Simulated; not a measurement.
A self-consistent single point of YSI (P1, 3 atoms in the cell) with the unnamed code

Computed with PBEsol, PAW files made with PBE (plane waves; the unnamed code).

Input as run:

Input for the unnamed code:
```yaml
crystal:
  lattice:
    - [4.543730, 0.000000, 0.000000]
    - [-2.271865, 3.934986, 0.000000]
    - [0.000000, 0.000000, 5.142580]
  atoms:
    - { symbol: Y, position: [0.004782, 0.008025, 0.010945] }
    - { symbol: S, position: [0.336402, 0.668477, -0.000236] }
    - { symbol: I, position: [0.658816, 0.323498, 0.489291] }
kpoints:
  mp_grid: { grid: [4, 4, 4] }
hamiltonian:
  xc: pbesol
  pseudopotentials: { paw: { folder: ./paw }, kind: paw }
scf:
  occupations: { method: fermi_dirac, width: 0.02 }
output:
  forces: true
  eigenvalues: true
  stress: true
```

Output, abridged:

```
WARN basis.ecutwfc = 420 eV, the default
WARN dft: RAYON_NUM_THREADS=1 ignored (pool sized by the plan → 1); use --threads N
Pseudopotentials: kind: paw
Pseudopotential: Y, paw, valence charge 11
Pseudopotential: S, paw, valence charge 6
Pseudopotential: I, paw, valence charge 17
Crystal: 3 atoms, lattice volume = 91.947 Å³
Basis set: ecut = 420 eV, 1823 PW (Γ), exchange–correlation on 64×64×72 points (8 copies of the dense FFT grid, shifted against one another)
Bands: 21, of which v1, the nominal top of the filled ones, is band 17 counted from 1 (16 counted from 0)
Symmetry: 1 space group operations
Space group: P1 (ITA 1), of the structure as read, at distance tolerance 4.5e-5 Å
k-points: 36 of 64 (time reversal used)
PAW frozen core: Y, regenerated for the run's functional, and the local potential with it
PAW frozen core: S, regenerated for the run's functional, and the local potential with it
PAW frozen core: I, regenerated for the run's functional, and the local potential with it
Initial density: superposition of atomic densities (chi_scale 0.1, normalization cell, long waves kept (reshape's long-wave potential 0.00 eV rms))
Initial wavefunctions: pseudopotential atomic-orbital guess
Eigensolver: davidson
Functional: x = pbesol(κ = 0.804, μ = 0.12345679012345678), c = pbesol(β = 0.046)
SCF iter   1: F=—  HF=-12119.152159 eV  |F-HF|=—  |Δ(HF+E_count)|=         —  Δρ=5.56e-2  dr2=9.71e0  ethr=3.10e-3  ⟨swp⟩=7.6  Hψ=4137  notcnv=0
all-band conjugate gradients solve this SCF's bands
preconditioner: auto → Kerker (q_TF=auto, 2.311 Å⁻¹)
SCF iter   2: F=—  HF=-12117.883066 eV  |F-HF|=—  |Δ(HF+E_count)|=    1.27e0  Δρ=3.34e-2  dr2=3.71e0  ethr=3.10e-3  ⟨swp⟩=3.9  Hψ=1803  notcnv=0
preconditioner: auto → Resta (q_TF=auto, 2.311 Å⁻¹)
SCF iter   3: F=—  HF=-12116.977495 eV  |F-HF|=—  |Δ(HF+E_count)|=   9.06e-1  Δρ=1.03e-2  dr2=3.75e-1  ethr=3.10e-3  ⟨swp⟩=3.6  Hψ=1439  notcnv=0  defer=1
SCF iter   4: F=—  HF=-12116.873520 eV  |F-HF|=—  |Δ(HF+E_count)|=   1.04e-1  Δρ=3.50e-3  dr2=2.58e-2  ethr=1.10e-3  ⟨swp⟩=3.1  Hψ=1344  notcnv=0
SCF iter   5: F=—  HF=-12116.868772 eV  |F-HF|=—  |Δ(HF+E_count)|=   4.75e-3  Δρ=8.86e-4  dr2=1.12e-3  ethr=7.58e-5  ⟨swp⟩=3.2  Hψ=1438  notcnv=0
SCF iter   6: F=—  HF=-12116.868839 eV  |F-HF|=—  |Δ(HF+E_count)|=   6.66e-5  Δρ=2.02e-4  dr2=7.22e-5  ethr=3.30e-6  ⟨swp⟩=2.0  Hψ=1034  notcnv=0
SCF iter   7: F=—  HF=-12116.868866 eV  |F-HF|=—  |Δ(HF+E_count)|=   2.79e-5  Δρ=4.89e-5  dr2=4.47e-6  ethr=2.12e-7  ⟨swp⟩=2.0  Hψ=1032  notcnv=0
SCF iter   8: F=—  HF=-12116.868867 eV  |F-HF|=—  |Δ(HF+E_count)|=   7.68e-7  Δρ=1.25e-5  dr2=2.65e-7  ethr=1.32e-8  ⟨swp⟩=2.0  Hψ=1139  notcnv=0
SCF iter   9: F=-12116.868867 eV  HF=-12116.868867 eV  |F-HF|=3.80e-9  |Δ(HF+E_count)|=   1.59e-8  Δρ=2.78e-6  dr2=8.34e-9  ethr=2.94e-10  ⟨swp⟩=6.7  Hψ=3823  notcnv=0
SCF 1 converged in 9 iterations: F = -12116.868867 eV  dr2 = 8.34e-9
SCF converged after 9 iterations
Free energy (F): -12116.868867 eV
Harris-Foulkes:  -12116.868867 eV  (|F-HF|=3.80e-9)
Internal energy: -12116.868867 eV  (E = F + TS)
E sigma→0 (E₀):  -12116.868867 eV
Fermi energy:    7.880915 eV
--- Per-component energies (eV) ---
  E_band       = -502.700787
  E_kinetic    = 579.556417
  E_local      = -2891.022446  (includes V_loc(G=0)·N_el)
  E_nonlocal   = 179.367702
  E_hartree    = 1202.659833
  E_xc         = -372.783509
  E_vxc        = -398.784653  (∫ρ·V_xc dr)
  E_paw        = -8059.226542  (= ΣΔE_a)
  E_vpaw       = -377.134778  (= ΣTr[D̂ρ^β])
  E_aug_tail   = -0.002448  (compensation charges beyond the density's cutoff)
  E_ewald      = -2756.040733
  E_core_change = 0.622859  (= ΣΔE_core)
  E_smearing   = -0.000000  (= −TS)
  E_closure    = 0.000000  (closes the sum)
  Σ components = -12116.868867   (vs F -12116.868867, Δ=0.00e0)
--- Forces (eV/Å), atoms counted from 1 ---
  atom   1  Y      0.05040260    -0.12597855     0.19663459
  atom   2  S     -0.07663920     0.08890017    -0.16483972
  atom   3  I      0.02623496     0.03707442    -0.03177416
  max |Σ_I F_I| component: 2.07e-5 eV/Å
--- Stress (GPa, compression-positive) ---
       -3.357284      -0.028509       0.022642
       -0.028509      -2.130366       0.017671
        0.022642       0.017671      -2.082625
  P = ⅓ Tr σ = -2.5234 GPa (-25.234 kbar)
  The stress holds the Pulay correction. Without it, at fixed plane waves, as pw.x and ABINIT print it: P = -2.5359 GPa
--- Band table (eV; the first three rows and the last of 36) ---
  k-point 0: bands = ["-37.3986", "-37.3973", "-37.3892", "-37.3769", "-37.3760", "-35.8254", "-15.8946", "-15.7636", "-15.7623", "-5.6625", "-4.2326", "3.7058", "3.7802", "3.8112", "5.9590", "6.0747", "7.2731", "8.4887", "9.5884", "9.6247", "9.9724"]
  k-point 1: bands = ["-37.3986", "-37.3973", "-37.3892", "-37.3769", "-37.3760", "-35.8253", "-15.8981", "-15.7634", "-15.7621", "-5.4904", "-4.4510", "3.8677", "3.9023", "3.9647", "5.7598", "5.8673", "6.3598", "9.0389", "9.5486", "9.6174", "11.1340"]
  k-point 2: bands = ["-37.3986", "-37.3973", "-37.3892", "-37.3769", "-37.3760", "-35.8253", "-15.9015", "-15.7631", "-15.7619", "-5.1760", "-4.8109", "4.0029", "4.0165", "4.3479", "5.5356", "5.5630", "5.6534", "9.4456", "9.5966", "9.8131", "11.6971"]
  k-point 35: bands = ["-37.3985", "-37.3974", "-37.3893", "-37.3769", "-37.3758", "-35.8228", "-15.8937", "-15.8485", "-15.7782", "-4.9809", "-4.3909", "2.8171", "3.2918", "4.8578", "5.0246", "5.8211", "6.2841", "9.5089", "10.1386", "10.2258", "10.3255"]
```

The run converged in 9 iterations.

The starting cell comes from a database of computed structures (which also holds hypothetical and non-ambient phases and stackings), without a prior relaxation at this level. Its atoms were displaced at random from the sites of space group no. 187. Spin-orbit coupling is off. The unnamed code's pressure includes its estimate of the finite-basis (Pulay) stress. Another mesh or the band path of this cell gives a smaller gap, so this value is not converged in the mesh.
